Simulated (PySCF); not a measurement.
Gas-phase reaction: 2 InCl2 ⇌ 2 InCl + Cl2

Method: PySCF energies plus ideal-gas RRHO corrections (1 bar). † marks an energy on the PBE0/def2-TZVP geometry and frequencies; other levels use their own. MP2 and CCSD(T) freeze the core. Open shells (unrestricted): InCl2 (multiplicity 2); the rest are closed-shell singlets. In: scalar-relativistic def2 core potential, no spin-orbit coupling. InCl2: computed as isolated molecules; such fragments, hydroxides, amides, oligomers or adducts are transient or little studied in the gas. MP2 isn't extrapolated to the basis-set limit. CCSD(T) isn't extrapolated to the basis-set limit.

PBE0/def2-TZVP gives ΔH°(298 K) = 128 kJ.

Task: What do CCSD(T)/def2-TZVPP†, MP2/def2-SVP†, BLYP/def2-TZVP† give?

Result: CCSD(T)/def2-TZVPP†: 119 kJ; MP2/def2-SVP†: 189 kJ; BLYP/def2-TZVP†: 76 kJ. For scale, ΔH°(298 K) is 128 kJ at this level, 123 kJ at ωB97M-V/def2-TZVP†, and runs from 52 to 200 kJ over the 18 levels computed († marks an energy on the PBE0/def2-TZVP geometry).
